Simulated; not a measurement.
We look at the formation energy of BeSe (wurtzite, P6₃mc) from the elements. Reaction: Se (P3₁21) + Be (hcp) → BeSe (wurtzite). A negative value means that the right-hand side lies lower. The value is per atom of the solid.

BeSe (wurtzite, P6₃mc), 4 atoms in the cell; this is a structure built by hand that this text hasn't matched to a measured one, k-point mesh 12×12×6 on the run's own vectors.
```yaml
crystal:
  lattice:
    - [3.60054, 0.00000, 0.00000]
    - [-1.80027, 3.11816, 0.00000]
    - [0.00000, 0.00000, 5.94399]
  atoms:
    - { symbol: Be, position: [0.66667, 0.33333, 0.99935] }
    - { symbol: Be, position: [0.33333, 0.66667, 0.49935] }
    - { symbol: Se, position: [0.66667, 0.33333, 0.62585] }
    - { symbol: Se, position: [0.33333, 0.66667, 0.12585] }
```

Se (P3₁21), 3 atoms in the cell, k-point mesh 12×12×8 on the run's own vectors. Conventional cell: a = b = 4.066 Å, c = 5.131 Å, α = β = 90.00°, γ = 120.00°.

Be (hcp, P6₃/mmc), 2 atoms in the cell, k-point mesh 30×30×16 on the run's own vectors. Conventional cell: a = 2.2158 Å, b = 2.2158 Å, c = 3.4965 Å, α = 90.00°, β = 90.00°, γ = 120.00°.

Plane-wave PAW calculations with the program, its default PAW set, cutoff 420 eV. The structures are at rest with PBE+D3(BJ); other levels are single points on them. HSE06 runs on coarser k-point meshes, mended by the PBE difference between the two meshes. Some cells are metallic or hold partly filled levels, where a hybrid on a coarse mesh is less sure. Neutral cells; Fermi-Dirac smearing of at most 0.10 eV in the solids, energies taken to zero width. The lattices are those relaxed with PBE+D3(BJ), so at other levels the solids can be strained, which adds to the spread. A dispersion term (D3(BJ), or D4 for r2SCAN) was computed beside these levels and is taken off wherever the name lacks it. No zero-point or thermal terms.

Task: Give the value at the level PBE+D3(BJ).

Result: -0.76 eV/atom, for Se (P3₁21) + Be (hcp) → BeSe (wurtzite).

Task: What do the other levels give, and how wide is the spread?

Result: 
```csv
Method,value (eV/atom),less PBE+D3(BJ)
HSE06,-0.97,-0.21
```

The levels span 0.21 eV/atom, from HSE06 (-0.97) to PBE+D3(BJ) (-0.76).
